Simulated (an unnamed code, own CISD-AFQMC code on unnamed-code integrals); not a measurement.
CH2GeO, SMILES `O=[CH][GeH]` (excited triplet; O–C–Ge–H torsion 180°) (charge 0, multiplicity 3). This triplet is an excited state, 0.93 eV above the relaxed singlet at the level frozen-core CCSD(T)/cc-pVTZ // PBE0-D3(BJ)/def2-TZVP (unnamed code).

Cartesian coordinates (Å):
SMILES: [CH](=O)[GeH]
```xyz
5

O     -1.8260    -0.5147     0.1431
C     -0.7321    -0.0769    -0.0153
Ge     1.0865    -0.7231     0.4923
H     -0.5308     0.8917    -0.5426
H      2.0023     0.4231    -0.0776
```
Charge 0, spin multiplicity 3.

Frozen-core correlation energies in cc-pVDZ at a geometry from PBE0-D3(BJ)/def2-TZVP, on an HF energy of -2189.14854 Ha (<S^2> = 2.05). Wave-function levels are from the unnamed code, the walk from an own CISD-AFQMC code on the unnamed code integrals (time step 0.005/Ha, trial state from CCSD amplitudes, largest double 0.09).

```tsv
level	correlation energy (mHa)
MP2	-389.3
CCSD	-419.7
CCSD(T)	-436.5
```

Q: What correlation energy does phaseless AFQMC give, and where does it lie among these levels?

A: -438.8 ± 0.4 mHa (one standard error). AFQMC minus each level: MP2 -49.5 mHa, CCSD -19.1 mHa, CCSD(T) -2.3 mHa.
